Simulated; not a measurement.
Band structure of Sc₃InC (P1, 5 atoms in the cell).

```yaml
crystal:
  lattice:
    - [4.55062, 0.00000, 0.00000]
    - [0.00000, 4.55062, 0.00000]
    - [0.00000, 0.00000, 4.55062]
  atoms:
    - { symbol: Sc, position: [0.49998, 0.99973, 0.50255] }
    - { symbol: Sc, position: [0.99597, 0.49668, 0.49696] }
    - { symbol: Sc, position: [0.49906, 0.49696, 0.99755] }
    - { symbol: In, position: [0.00195, 0.00287, 0.00261] }
    - { symbol: C, position: [0.50304, 0.50376, 0.50033] }
```

Method: LDA (PW92), PAW files made with PBE (plane waves).

Settings: basis.ecutwfc = 30.9 Ry; kpoints.mp_grid.grid = 4 4 4; hamiltonian.xc = lda; hamiltonian.pseudopotentials = {kind: paw} (an earlier, softer set of the program's PAW files); scf.occupations.method = gaussian; scf.occupations.width = 0.0037 Ry; kpoints.band_path.npoints = 8.

The starting cell comes from a database of computed structures (which also holds hypothetical and non-ambient phases and stackings), without a prior relaxation at this level. Its atoms were displaced at random from the sites of space group no. 221.

Levels in eV from the Fermi level, bands 22 to 29:
| point | 22 | 23 | 24 | 25 | 26 | 27 | 28 | 29 |
|---|---|---|---|---|---|---|---|---|
| Γ | -1.05 | -0.33 | -0.32 | 0.01 | 0.02 | 0.02 | 2.45 | 2.46 |
| X | -1.39 | -1.39 | -0.47 | -0.47 | 0.33 | 0.76 | 1.65 | 2.05 |
| M | -1.90 | -1.20 | -1.19 | -0.53 | 1.38 | 1.38 | 1.54 | 1.55 |
| R | -3.54 | -0.87 | -0.87 | -0.86 | 1.38 | 1.39 | 1.39 | 1.61 |

Bands cross the Fermi level along this path, so the cell is metallic at this level.

Keys are those of the program.
